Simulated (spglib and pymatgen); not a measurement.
## SmF$_{3}$ structure problem

Space group Pnma (No. 62); a = 6.6458 Å, b = 7.0245 Å, c = 4.3774 Å, α = 90.00°, β = 90.00°, γ = 90.00°

```csv
atom,site,symmetry,x,y,z
Sm,4c,.m.,0.3682,0.2500,0.0658
F,4c,.m.,0.0186,0.2500,0.9252
F,8d,1,0.1656,0.0648,0.3940
```

### Question
Compute the powder pattern for Ag Kα radiation (λ = 0.560885 Å).

### Answer
Simulated powder pattern, Ag Kα, λ = 0.560885 Å (kinematic, ideal powder, no thermal factors, no anomalous dispersion; the 30 strongest lines at most, above 1 %, up to 2θ = 30°):

| 2θ (°) | I/Imax (%) | hkl |
|---|---|---|
| 8.66 | 30 | (011) |
| 8.80 | 65 | (101) |
| 9.16 | 72 | (020) |
| 9.92 | 100 | (111) |
| 10.71 | 83 | (210) |
| 12.71 | 27 | (121) |
| 14.72 | 16 | (002) |
| 15.25 | 23 | (221) |
| 16.18 | 32 | (112) |
| 16.31 | 39 | (301) |
| 16.35 | 53 | (131) |
| 16.85 | 46 | (230) |
| 16.95 | 24 | (311) |
| 17.37 | 16 | (022) |
| 18.04 | 25 | (122) |
| 18.24 | 22 | (212) |
| 18.38 | 16 | (040) |
| 18.74 | 24 | (321) |
| 19.44 | 11 | (400) |
| 20.41 | 10 | (141) |
| 20.79 | 8.7 | (132) |
| 21.26 | 12 | (312) |
| 21.40 | 12 | (331) |
| 21.52 | 11 | (420) |
| 22.45 | 15 | (232) |
| 22.64 | 12 | (013) |
| 24.67 | 14 | (341) |
| 25.96 | 22 | (223) |
| 26.18 | 11 | (422)+(033) |
| 29.07 | 9.4 | (531) |

The structure is the DFT-relaxed one (GGA, GGA+U or r2SCAN) of Materials Project entry mp-7384. By spglib and pymatgen, symprec 0.01 Å.
